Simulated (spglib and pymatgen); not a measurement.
## Zr6NiSn2 structure problem

```cif
data_NiSn2Zr6
_chemical_formula_sum 'Zr6 Ni1 Sn2'
_space_group_name_H-M_alt 'P-62m'
_space_group_IT_number 189
_space_group_name_Hall 'P -6 -2'
_cell_length_a 7.94671
_cell_length_b 7.94671
_cell_length_c 3.54376
_cell_angle_alpha 90.000
_cell_angle_beta 90.000
_cell_angle_gamma 120.000
loop_
_atom_site_label
_atom_site_type_symbol
_atom_site_symmetry_multiplicity
_atom_site_Wyckoff_symbol
_atom_site_fract_x
_atom_site_fract_y
_atom_site_fract_z
_atom_site_occupancy
Zr1 Zr 3 g 0.75714 0.75714 0.50000 1
Zr2 Zr 3 f 0.00000 0.60227 0.00000 1
Ni1 Ni 1 a 0.00000 0.00000 0.00000 1
Sn1 Sn 2 d 0.33333 0.66667 0.50000 1
```

### Question
Which lines does a powder of this crystal give with Fe Kα radiation (λ = 1.93735 Å)?

### Answer
Simulated powder pattern, Fe Kα, λ = 1.93735 Å (kinematic, ideal powder, no thermal factors, no anomalous dispersion; the 30 strongest lines at most, above 1 %, up to 2θ = 90°):

```tsv
2θ (°)	d (Å)	I/Imax (%)	hkl
28.22	3.973	8.1	(1 1 -2 0)
31.73	3.544	5.9	(0001)
42.97	2.645	100	(1 1 -2 1)
43.73	2.601	65	(2 1 -3 0)
46.21	2.469	78	(2 0 -2 1)
49.95	2.294	49	(3 0 -3 0)
55.03	2.097	41	(2 1 -3 1)
58.36	1.987	6.7	(2 2 -4 0)
60.40	1.926	1.4	(3 0 -3 1)
60.99	1.909	7.7	(3 1 -4 0)
66.28	1.772	19	(0002)
67.97	1.733	2.9	(2 2 -4 1)
68.53	1.721	1.7	(4 0 -4 0)
70.40	1.680	12	(3 1 -4 1)
73.54	1.618	1.1	(1 1 -2 2)
75.69	1.579	3.4	(3 2 -5 0)
77.49	1.548	2.5	(4 0 -4 1)
80.33	1.502	12	(4 1 -5 0)
82.83	1.464	22	(2 1 -3 2)
84.39	1.442	34	(3 2 -5 1)
87.38	1.402	21	(3 0 -3 2)
88.94	1.383	19	(4 1 -5 1)
89.46	1.376	4.7	(5 0 -5 0)
```

Structure: Materials Project mp-1206510, relaxed with DFT. By spglib and pymatgen, symprec 0.01 Å.
